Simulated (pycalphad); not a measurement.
All values are pycalphad results on the COST 507 light-alloy database (1999) (1 atm), not direct measurements. These are 1990s assessments: newer ones move some temperatures and phases. Amounts are mole fractions of atoms.

Give the equilibrium state of Y-0.4655Cu (wt.%) at 402 °C.

hcp, fraction 0.987, with <0.01 Cu wt.%; CUY, fraction 0.013, with 41.7 Cu wt.%.

Give the equilibrium state of Y-0.4655Cu (wt.%) at 1227 °C.

hcp, fraction 0.972, with <0.01 Cu wt.%; liquid, fraction 0.028, with 18.0 Cu wt.%.

Database names, with the compositions (at.%) that they take in these runs: CUY: Y 50 Cu 50.
